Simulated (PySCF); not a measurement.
Gas-phase reaction: Zn + 2 HCl → ZnCl2 + 2 H

Energies from PySCF, thermal terms from the rigid-rotor harmonic-oscillator model, ideal gas at 1 bar. † marks an energy on the PBE0/def2-TZVP geometry and frequencies; other levels use their own. MP2 and CCSD(T) freeze the core. 6-31G* has spherical d functions here. Open shells (unrestricted): H (multiplicity 2); the rest are closed-shell singlets. B3LYP is the form with VWN-RPA correlation. Zn: all electrons, no relativistic terms. MP2 isn't extrapolated to the basis-set limit. CCSD(T) isn't extrapolated to the basis-set limit.

```csv
level,"ΔH°(298 K), kJ"
B3LYP/6-31G*,155
CCSD(T)/def2-SVP†,?
HF/def2-TZVP†,108
MP2/def2-SVP†,160
PBE/def2-SVP,191
PBE/def2-TZVP†,?
r2SCAN/def2-TZVP†,?
ωB97X-V/def2-TZVP†,?
```

**Question.** Complete the blanks.

**Answer.** 
- CCSD(T)/def2-SVP†, ΔH°(298 K), kJ: 215
- PBE/def2-TZVP†, ΔH°(298 K), kJ: 217
- r2SCAN/def2-TZVP†, ΔH°(298 K), kJ: 189
- ωB97X-V/def2-TZVP†, ΔH°(298 K), kJ: 193
